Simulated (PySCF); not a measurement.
Computed with PySCF with PBE-D3(BJ)/def2-TZVP // PBE0-D3(BJ)/def2-TZVP. All species are isolated molecules in the gas phase. 

Reference species (SMILES): `[CH2]` (lower triplet) (neutral, multiplicity 3).

- highest occupied spin orbital = -5.69 eV

Changed species: `C[CH]` (lower triplet) (X = methyl, multiplicity 3; the reference has X = H, multiplicity 3).

Question: What does the change do to the highest occupied spin orbital?

Answer: the highest occupied spin orbital goes up by 1.03 eV, to -4.66 eV.
